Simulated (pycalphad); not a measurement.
Computed with pycalphad from the COST 507 light-alloy database (1999), at 1 atm. No gas phase is included, though pure Al would boil below 3050 K. These are 1990s assessments: newer ones move some temperatures and phases. Kinetics are ignored, which matters at the lower temperatures.

Molar enthalpy of W-58.02Al (wt.%) in equilibrium (SER reference):

```json
[
 {"T (K)": "3050", "H (kJ/mol)": "94.86", "phases": "LIQUID"},
 {"T (K)": "2850", "H (kJ/mol)": "88.33", "phases": "LIQUID"},
 {"T (K)": "2650", "H (kJ/mol)": "81.84", "phases": "LIQUID"},
 {"T (K)": "2450", "H (kJ/mol)": "75.40", "phases": "LIQUID"},
 {"T (K)": "2250", "H (kJ/mol)": "69.00", "phases": "LIQUID"},
 {"T (K)": "2050", "H (kJ/mol)": "62.62", "phases": "LIQUID"},
 {"T (K)": "1850", "H (kJ/mol)": "56.27", "phases": "LIQUID"},
 {"T (K)": "1750", "H (kJ/mol)": "53.11", "phases": "LIQUID"},
 {"T (K)": "1650", "H (kJ/mol)": "49.95", "phases": "LIQUID"},
 {"T (K)": "1450", "H (kJ/mol)": "35.87", "phases": "LIQUID + AL4W"},
 {"T (K)": "1250", "H (kJ/mol)": "28.32", "phases": "LIQUID + AL4W"},
 {"T (K)": "950", "H (kJ/mol)": "12.66", "phases": "AL12W + AL5W"},
 {"T (K)": "850", "H (kJ/mol)": "9.42", "phases": "AL12W + AL5W"},
 {"T (K)": "750", "H (kJ/mol)": "6.37", "phases": "AL12W + AL5W"},
 {"T (K)": "550", "H (kJ/mol)": "0.68", "phases": "AL12W + AL5W"}
]
```

Cooling from 1650 K to 950 K, across the freezing range, releases 37.3 kJ/mol, or 887 J/g. The slope is 32 J/(mol K) in the liquid and 32 J/(mol K) just below the solidus, where it includes any heat of precipitation. Liquidus 1585 K, solidus 969 K. Changes were sought between steps of 100 K, so a narrower field can be missed.

Database names, with the compositions (at.%) that they take in these runs: AL4W: Al 80 W 20; AL5W: Al 83 W 17; AL12W: Al 92 W 8.
